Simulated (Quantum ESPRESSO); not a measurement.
# A self-consistent single point of Si2Ni (Fm-3m, 3 atoms in the cell) with Quantum ESPRESSO

Level of theory: PBE, PSlibrary PAW (PBE) pseudopotentials (plane waves; Quantum ESPRESSO).

Input:

```fortran
&control
 calculation = 'scf'
 prefix = 'Si2Ni'
 outdir = './tmp'
 pseudo_dir = './'
 verbosity = 'high'
 tprnfor = .true.
 tstress = .true.
/
&system
 ibrav = 2
 celldm(1) = 10.14709608
 nat = 3
 ntyp = 2
 ecutwfc = 50
 ecutrho = 300
 occupations = 'smearing'
 smearing = 'gaussian'
 degauss = 0.019992
/
&electrons
 conv_thr = 1.0d-9
 mixing_beta = 0.3
/
ATOMIC_SPECIES
Si    28.0850  Si.pbe-n-kjpaw_psl.1.0.0.UPF
Ni    58.6934  Ni.pbe-n-kjpaw_psl.1.0.0.UPF
ATOMIC_POSITIONS crystal
Si    0.25000000    0.25000000    0.25000000
Si    0.75000000    0.75000000    0.75000000
Ni    0.00000000    0.00000000    0.00000000
K_POINTS automatic
9 9 9  0 0 0
```

Output, abridged:

```
     file Si.pbe-n-kjpaw_psl.1.0.0.UPF: wavefunction(s)  3S 3P renormalized
     file Ni.pbe-n-kjpaw_psl.1.0.0.UPF: wavefunction(s)  4S 3D renormalized
     G-vector sticks info
     --------------------
     sticks:   dense  smooth     PW     G-vecs:    dense   smooth      PW
     Sum        1069     703    211                22995    12387    2109

     bravais-lattice index     =            2
     lattice parameter (alat)  =      10.1471  a.u.
     unit-cell volume          =     261.1953 (a.u.)^3
     number of atoms/cell      =            3
     number of atomic types    =            2
     number of electrons       =        18.00
     number of Kohn-Sham states=           13
     kinetic-energy cutoff     =      50.0000  Ry
     charge density cutoff     =     300.0000  Ry
     scf convergence threshold =      1.0E-09
     mixing beta               =       0.3000
     number of iterations used =            8  plain     mixing
     Exchange-correlation= SLA  PW   PBX  PBC
                           (   1   4   3   4   0   0   0)

     crystal axes: (cart. coord. in units of alat)
               a(1) = (  -0.500000   0.000000   0.500000 )
               a(2) = (   0.000000   0.500000   0.500000 )
               a(3) = (  -0.500000   0.500000   0.000000 )

     reciprocal axes: (cart. coord. in units 2 pi/alat)
               b(1) = ( -1.000000 -1.000000  1.000000 )
               b(2) = (  1.000000  1.000000  1.000000 )
               b(3) = ( -1.000000  1.000000 -1.000000 )

     ./Si.pbe-n-kjpaw_psl.1.0.0.UPF
     Pseudo is Projector augmented-wave + core cor, Zval =  4.0
     Shape of augmentation charge: PSQ
     Using radial grid of 1141 points,  6 beta functions with:
     Q(r) pseudized with 0 coefficients

     ./Ni.pbe-n-kjpaw_psl.1.0.0.UPF
     Pseudo is Projector augmented-wave + core cor, Zval = 10.0
     Shape of augmentation charge: PSQ
     Using radial grid of 1195 points,  6 beta functions with:
     Q(r) pseudized with 0 coefficients

     atomic species   valence    mass     pseudopotential
     Si                4.00    28.08500     Si( 1.00)
     Ni               10.00    58.69340     Ni( 1.00)

     48 Sym. Ops., with inversion, found

     point group O_h (m-3m)
     there are 10 classes
   Cartesian axes

     site n.     atom                  positions (alat units)
         1        Si     tau(   1) = (  -0.2500000   0.2500000   0.2500000  )
         2        Si     tau(   2) = (  -0.7500000   0.7500000   0.7500000  )
         3        Ni     tau(   3) = (   0.0000000   0.0000000   0.0000000  )

   Crystallographic axes

     site n.     atom                  positions (cryst. coord.)
         1        Si     tau(   1) = (  0.2500000  0.2500000  0.2500000  )
         2        Si     tau(   2) = (  0.7500000  0.7500000  0.7500000  )
         3        Ni     tau(   3) = (  0.0000000  0.0000000  0.0000000  )

     number of k points=    35  Gaussian smearing, width (Ry)=  0.0200
                       cart. coord. in units 2pi/alat
        k(    1) = (   0.0000000   0.0000000   0.0000000), wk =   0.0027435
        k(    2) = (  -0.1111111   0.1111111  -0.1111111), wk =   0.0219479
        k(    3) = (  -0.2222222   0.2222222  -0.2222222), wk =   0.0219479
   [... 32 lines left out ...]

     Dense  grid:    22995 G-vectors     FFT dimensions: (  40,  40,  40)

     Smooth grid:    12387 G-vectors     FFT dimensions: (  36,  36,  36)

     Initial potential from superposition of free atoms

     starting charge      17.9987, renormalised to      18.0000

     Self-consistent Calculation

     iteration #  1     ecut=    50.00 Ry     beta= 0.30
     Davidson diagonalization with overlap

---- Real-time Memory Report at c_bands before calling an iterative solver
           120 MiB given to the printing process from OS
            38 MiB allocation reported by mallinfo(arena+hblkhd)
------------------
     ethr =  1.00E-02,  avg # of iterations =  3.8

     total energy              =    -279.12952180 Ry
     estimated scf accuracy    <       0.34567056 Ry

     iteration #  2     ecut=    50.00 Ry     beta= 0.30
     Davidson diagonalization with overlap

---- Real-time Memory Report at c_bands before calling an iterative solver
           137 MiB given to the printing process from OS
            46 MiB allocation reported by mallinfo(arena+hblkhd)
------------------
     ethr =  1.92E-03,  avg # of iterations =  2.4

     total energy              =    -279.17647833 Ry
     estimated scf accuracy    <       0.65182031 Ry

     iteration #  3     ecut=    50.00 Ry     beta= 0.30
     Davidson diagonalization with overlap

---- Real-time Memory Report at c_bands before calling an iterative solver
           138 MiB given to the printing process from OS
            46 MiB allocation reported by mallinfo(arena+hblkhd)
------------------
     ethr =  1.92E-03,  avg # of iterations =  1.2

     total energy              =    -279.23139932 Ry
     estimated scf accuracy    <       0.02327238 Ry

   [... 6 blocks of this kind left out ...]

     iteration # 10     ecut=    50.00 Ry     beta= 0.30
     Davidson diagonalization with overlap

---- Real-time Memory Report at c_bands before calling an iterative solver
           140 MiB given to the printing process from OS
            49 MiB allocation reported by mallinfo(arena+hblkhd)
------------------
     ethr =  2.08E-10,  avg # of iterations =  4.6

     total energy              =    -279.23594504 Ry
     estimated scf accuracy    <       0.00000004 Ry

     iteration # 11     ecut=    50.00 Ry     beta= 0.30
     Davidson diagonalization with overlap

---- Real-time Memory Report at c_bands before calling an iterative solver
           140 MiB given to the printing process from OS
            49 MiB allocation reported by mallinfo(arena+hblkhd)
------------------
     ethr =  2.08E-10,  avg # of iterations =  1.1

     End of self-consistent calculation

          k = 0.0000 0.0000 0.0000 (  1471 PWs)   bands (ev):

    -1.7355   6.9991   6.9991   6.9991   8.7335   8.7335  12.2084  14.0998
    14.0998  14.0998  14.5505  14.5505  14.5505

     occupation numbers
     1.0000   1.0000   1.0000   1.0000   1.0000   1.0000   0.8011   0.0000
     0.0000   0.0000   0.0000   0.0000   0.0000

          k =-0.1111 0.1111-0.1111 (  1534 PWs)   bands (ev):

    -1.5500   6.6351   7.0577   7.0577   8.6990   8.6990  11.6906  13.0151
    13.3097  13.3097  15.3023  15.3024  16.2997

     occupation numbers
     1.0000   1.0000   1.0000   1.0000   1.0000   1.0000   0.9998   0.0004
     0.0000   0.0000   0.0000   0.0000   0.0000

   [... 33 blocks of this kind left out ...]

     the Fermi energy is    12.3710 ev

!    total energy              =    -279.23594505 Ry
     estimated scf accuracy    <          2.7E-10 Ry
     smearing contrib. (-TS)   =      -0.00265871 Ry
     internal energy E=F+TS    =    -279.23328633 Ry

     The total energy is F=E-TS. E is the sum of the following terms:
     one-electron contribution =     -25.13412391 Ry
     hartree contribution      =      32.18287144 Ry
     xc contribution           =     -54.31450660 Ry
     ewald contribution        =     -75.72442354 Ry
     one-center paw contrib.   =    -156.24310372 Ry
      -> PAW hartree energy AE =      95.91651648 Ry
      -> PAW hartree energy PS =     -95.58025434 Ry
      -> PAW xc energy AE      =    -209.66411755 Ry
      -> PAW xc energy PS      =      53.08475169 Ry
      -> total E_H with PAW    =      32.51913358 Ry
      -> total E_XC with PAW   =    -210.89387246 Ry

     convergence has been achieved in  11 iterations

     Forces acting on atoms (cartesian axes, Ry/au):

     atom    1 type  1   force =     0.00000000    0.00000000   -0.00000000
   [... zero for the other atoms too ...]

     Total force =     0.000000     Total SCF correction =     0.000000

          total   stress  (Ry/bohr**3)                   (kbar)     P=       66.58
   0.00045259   0.00000000   0.00000000           66.58        0.00        0.00
   0.00000000   0.00045259  -0.00000000            0.00       66.58       -0.00
   0.00000000  -0.00000000   0.00045259            0.00       -0.00       66.58

   JOB DONE.
```

The run converged in 11 iterations.

The starting cell comes from a database of computed structures (which also holds hypothetical and non-ambient phases and stackings), without a prior relaxation at this level. Its lattice was rescaled by a random factor within 2.5 % of one. Spin polarisation is off. With a pressure of about 7 GPa the cell is away from its equilibrium volume at this level.
